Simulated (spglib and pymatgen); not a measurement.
Eu₂(Ga₃Rh)₃ structure problem

An unreduced description of a crystal follows.

```cif
data_Eu4Ga18Rh6
_chemical_formula_sum 'Eu4 Ga18 Rh6'
_space_group_name_H-M_alt 'P 1'
_space_group_IT_number 1
_cell_length_a 9.77833
_cell_length_b 16.24794
_cell_length_c 12.33162
_cell_angle_alpha 93.269
_cell_angle_beta 37.538
_cell_angle_gamma 127.000
loop_
_space_group_symop_operation_xyz
  'x, y, z'
loop_
_atom_site_label
_atom_site_type_symbol
_atom_site_fract_x
_atom_site_fract_y
_atom_site_fract_z
_atom_site_occupancy
Eu1 Eu 0.97735 0.57354 0.98734 1
Eu2 Eu 0.48201 0.24176 0.65090 1
Eu3 Eu 0.81065 0.57040 0.65090 1
Eu4 Eu 0.30599 0.90218 0.98734 1
Ga1 Ga 0.32315 0.23459 0.99388 1
Ga2 Ga 0.53730 0.70307 0.05692 1
Ga3 Ga 0.25070 0.44087 0.58132 1
Ga4 Ga 0.78904 0.23693 0.66058 1
Ga5 Ga 0.47458 0.56555 0.66058 1
Ga6 Ga 0.46485 0.90935 0.64436 1
Ga7 Ga 0.22114 0.02847 0.19848 1
Ga8 Ga 0.56686 0.11547 0.43976 1
Ga9 Ga 0.94057 0.23459 0.99388 1
Ga10 Ga 0.67034 0.57839 0.97766 1
Ga11 Ga 0.14596 0.23693 0.66058 1
Ga12 Ga 0.84743 0.90935 0.64436 1
Ga13 Ga 0.42878 0.23611 0.19848 1
Ga14 Ga 0.31342 0.57839 0.97766 1
Ga15 Ga 0.64204 0.90701 0.97766 1
Ga16 Ga 0.99896 0.90701 0.97766 1
Ga17 Ga 0.35922 0.90783 0.43976 1
Ga18 Ga 0.11766 0.56555 0.66058 1
Rh1 Rh 0.72296 0.90093 0.31912 1
Rh2 Rh 0.56504 0.24301 0.31912 1
Rh3 Rh 0.39400 0.57197 0.31912 1
Rh4 Rh 0.06504 0.24301 0.31912 1
Rh5 Rh 0.89400 0.57197 0.31912 1
Rh6 Rh 0.22296 0.90093 0.31912 1
```

Problem. Determine the space group and list the independent atoms.

Solution. Orthorhombic, point group mmm, Pearson symbol oS56; the primitive cell holds 28 atoms. Sites, in one of the equivalent choices of origin:

Space group Cmcm (No. 63); a = 12.9761 Å, b = 7.5785 Å, c = 9.7783 Å, α = β = γ = 90.00°

```
atom  site  symmetry       x       y       z
----  ----  --------  ------  ------  ------
Eu      8g       ..m  0.3357  0.3341  0.2500
Ga     16h         1  0.1643  0.1707  0.0715
Ga      4c       m2m  0.0000  0.1311  0.2500
Ga      8f       m..  0.0000  0.6626  0.0587
Ga      8g       ..m  0.1038  0.4397  0.2500
Rh      8e       2..  0.3290  0.0000  0.0000
Rh      4a     2/m..  0.0000  0.0000  0.0000
```

Structure: Materials Project mp-645591, relaxed with DFT. Analysis: spglib and pymatgen, 0.01 Å.
